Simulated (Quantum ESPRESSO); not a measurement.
## Br in SrHI: quadrupolar couplings

Host, cell and atoms relaxed with PBE and no dispersion term (field gradients by a PBE PAW density (pw.x of a modified build of Quantum ESPRESSO, JTH datasets) with the all-electron reconstruction of Petrilli and co-workers, 30 Ha, k-mesh 5×5×3 through Γ):

```
site             site symmetry  Vzz (10²¹ V/m²)   η_Q       ∣C_Q∣ (MHz)
---------------  -------------  ---------------  ----  ----------------
Sr (atoms 1, 2)            4mm             3.13  0.00       23.1 (⁸⁷Sr)
H (atoms 3, 4)            -4m2        under 0.2     –  under 0.013 (²H)
I (atoms 5, 6)             4mm            -3.03  0.00       51.0 (¹²⁷I)
```

Its cell: a = b = 4.2751 Å, c = 9.9000 Å, α = β = γ = 90.00°.

Changed cell (atom 5 is the new one; 30 Ha, k-mesh 5×5×3 through Γ):

```yaml
crystal:
  lattice:
    - [4.23065, 0.00000, 0.00000]
    - [0.00000, 4.23065, 0.00000]
    - [0.00000, 0.00000, 8.49487]
  atoms:
    - { symbol: Sr, position: [0.00000, 0.50000, 0.14754] }
    - { symbol: Sr, position: [0.50000, 0.00000, 0.82967] }
    - { symbol: H, position: [0.50000, 0.50000, 0.99470] }
    - { symbol: H, position: [0.00000, 0.00000, 0.99470] }
    - { symbol: Br, position: [0.00000, 0.50000, 0.69236] }
    - { symbol: I, position: [0.50000, 0.00000, 0.34103] }
```
The cell was made here from a computed Materials Project entry: one of 2 I replaced by Br, cell and atoms relaxed (PBE without dispersion, pw.x of Quantum ESPRESSO, symmetry kept). The parent is SrHI in P4/nmm; whether this form has been observed was not checked. The swapped cell is a model, not a known phase. Stability against distortions was not tested. The layers lie 3.0 Å apart; this gap hangs on dispersion, and neither it nor the stacking was checked against the measured crystal.

Quadrupole moments taken as inputs (sizes, barn, from the tables of PySCF and pymatgen): ⁸⁷Sr 0.305, ²H 0.00286, ¹²⁷I 0.696, ⁷⁹Br 0.313.

Convention: |Vzz| is the largest principal value, η_Q = (Vxx − Vyy)/Vzz, |C_Q| = |eQVzz/h|. Cores are frozen. Against all-electron runs on small test molecules, this scheme's |Vzz| missed by −5 % on Br. Sr, I had no test against all-electron runs. Spin–orbit coupling is left out, a limit on I. Static lattice: thermal averaging is not included.

### Question
What do the sites of the changed cell show?

### Answer
```
site            distance to atom 5 (Å)  Vzz (10²¹ V/m²)   η_Q  ∣C_Q∣ (MHz)
--------------  ----------------------  ---------------  ----  -----------
Sr1 (atom 1)                      3.87             3.08  0.00         22.7
Sr2 (atom 2)                      3.21             3.32  0.00         24.5
H (atoms 3, 4)                    3.33        under 0.2     –  under 0.013
Br (atom 5)                          –            -5.86  0.00         44.3
I (atom 6)                        4.23             1.22  0.00         20.5
```
The swap repeats in every cell, so this is an ordered compound and not a dilute impurity.
